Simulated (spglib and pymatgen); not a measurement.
## DyIn₅Rh structure problem

The cell below is in an arbitrary setting: basis, origin, orientation and order of atoms are not standard.

```
CELL_PARAMETERS angstrom
      0.00000     4.63262     0.00000
      0.00000     0.00000     7.42512
      4.63262     0.00000     0.00000
ATOMIC_POSITIONS crystal
  Dy 0.70267 0.74504 0.46672
  In 0.20267 0.74504 0.96672
  In 0.20267 0.04576 0.46672
  In 0.70267 0.04576 0.96672
  In 0.20267 0.44432 0.46672
  In 0.70267 0.44432 0.96672
  Rh 0.70267 0.24504 0.46672
```

Question: What is the symmetry of this crystal? Give space group, standard cell and sites.

Answer: Tetragonal, point group 4/mmm, Pearson symbol tP7; the primitive cell holds 7 atoms. Sites, in one of the equivalent choices of origin:

Space group P4/mmm (No. 123); a = b = 4.633 Å, c = 7.425 Å, α = β = γ = 90.00°

| atom | site | symmetry | x | y | z |
|---|---|---|---|---|---|
| Dy | 1a | 4/mmm | 0.0000 | 0.0000 | 0.0000 |
| In | 1c | 4/mmm | 0.5000 | 0.5000 | 0.0000 |
| In | 4i | 2mm. | 0.0000 | 0.5000 | 0.3007 |
| Rh | 1b | 4/mmm | 0.0000 | 0.0000 | 0.5000 |

Coordinates from mp-20996 of the Materials Project (computed, not measured). By spglib and pymatgen, symprec 0.01 Å.
